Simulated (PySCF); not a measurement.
Gas-phase reaction: 3 C2H2 (acetylene) + 2 C3H6 (propylene) → 3 C4H6 (butadiene)

Energies from PySCF, thermal terms from the rigid-rotor harmonic-oscillator model, ideal gas at 1 bar. Table values come from the NASA 1993 polynomials. † marks an energy on the PBE0/def2-TZVP geometry and frequencies; other levels use their own. MP2 freezes the core. All species are closed-shell singlets. MP2 isn't extrapolated to the basis-set limit; its ΔH°(298 K) is -395.7 kJ in def2-SVP and -379.5 kJ in def2-TZVPP. The harmonic model lacks anharmonicity and excited electronic states, which grow with temperature; levels with a mode under 35 cm⁻¹ are left out. Internal rotation in C3H6 (propylene), C4H6 (butadiene) is treated as a harmonic vibration of one conformer, which makes the entropy rough.

ΔH° and ΔS° at 298 K: table -394 kJ, -300 J/K; MP2/def2-SVP† -396 kJ, -300 J/K; MP2/def2-TZVPP† -380 kJ, -300 J/K; PBE/def2-SVP -488 kJ, -301 J/K; PBE/def2-TZVP† -446 kJ, -300 J/K.

Task: With the heat capacities included, give log10 K at 500, 800, 1200, 1800, 2000 K for each.

Result: 
| T (K) | table | MP2/def2-SVP† | MP2/def2-TZVPP† | PBE/def2-SVP | PBE/def2-TZVP† |
|---|---|---|---|---|---|
| 500 | 25.4 | 25.5 | 23.8 | 35.1 | 30.7 |
| 800 | 10.1 | 9.8 | 8.8 | 15.8 | 13.1 |
| 1200 | 1.7 | 1.1 | 0.4 | 5.1 | 3.3 |
| 1800 | -3.7 | -4.6 | -5.0 | -1.9 | -3.1 |
| 2000 | -4.7 | -5.7 | -6.1 | -3.2 | -4.4 |
Ten kJ in ΔG° is worth 1.04 decades in K at 500 K and 0.26 at 2000 K. Holding ΔH° and ΔS° at their 298 K values would give -5.4 (table), -5.3 (MP2/def2-SVP†), -5.7 (MP2/def2-TZVPP†) at 2000 K.
